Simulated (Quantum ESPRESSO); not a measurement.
Rb₂NaInBr₆, space group Fm-3m (No. 225):

```xyz
10
Lattice="0.0000 5.6240 5.6240 5.6240 0.0000 5.6240 5.6240 5.6240 0.0000" Properties=species:S:1:pos:R:3 pbc="T T T"
Rb     8.4360     8.4360     8.4360
Rb     2.8120     2.8120     2.8120
Na     5.6240     5.6240     5.6240
In     0.0000     0.0000     0.0000
Br     2.7065     5.6240     5.6240
Br     8.5415     5.6240     5.6240
Br     5.6240     2.7065     5.6240
Br     5.6240     8.5415     5.6240
Br     5.6240     5.6240     2.7065
Br     5.6240     5.6240     8.5415
```
The geometry is a computed Materials Project entry, not a measured one. It is Rb2NaInBr6 in Fm-3m; whether this form has been observed was not checked. Stability against distortions was not tested.

| site | Wyckoff letter | site symmetry |
|---|---|---|
| Rb | c | -43m |
| Na | b | m-3m |
| In | a | m-3m |
| Br | e | 4mm |

Cores are frozen. Against all-electron runs on small test molecules, this scheme's |Vzz| missed by −5 % on Br.

Q: Where does symmetry force the field gradient to vanish or to be axial, and what does a PBE PAW density (pw.x of a modified build of Quantum ESPRESSO, JTH datasets) with the all-electron reconstruction of Petrilli and co-workers give?

A: 
```csv
site,by symmetry,Vzz (a.u.),η_Q
Rb,vanishes (cubic site),0,–
Na,vanishes (cubic site),0,–
In,vanishes (cubic site),0,–
Br,"axial, η = 0 (an axis of order 3 or more)",2.764,0.00
```
